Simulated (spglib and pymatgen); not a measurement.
```
K2NaGaP2
1.0
   -3.30040     7.23660     3.18963
    3.30040    -7.23660     3.18963
    3.30040     7.23660    -3.18963
K Na Ga P
4 2 2 4
Direct
  0.67437   0.74575   0.42012
  0.32563   0.25425   0.57988
  0.82563   0.24575   0.07138
  0.17437   0.75425   0.92862
  0.75000   0.75000   0.00000
  0.25000   0.25000   0.00000
  0.25000   0.75000   0.50000
  0.75000   0.25000   0.50000
  0.90881   0.69939   0.60820
  0.09119   0.30061   0.39180
  0.59119   0.19939   0.79058
  0.40881   0.80061   0.20942
```

Question: Compute the reciprocal basis b1, b2, b3 (a_i·b_j = 2π δ_ij).

Answer: rows in 1/Å:
```
0.0000  0.4341  0.9849
0.9519  0.0000  0.9849
0.9519  0.4341  0.0000
```

Zone volume 0.8140 Å⁻³.

Question: Reduce the Γ-centred 6×6×6 Monkhorst–Pack mesh by symmetry and time reversal: how many points are left?

Answer: 46 of 216.

Structure: Materials Project mp-9666, relaxed with DFT. Worked out with spglib and pymatgen to 0.01 Å.
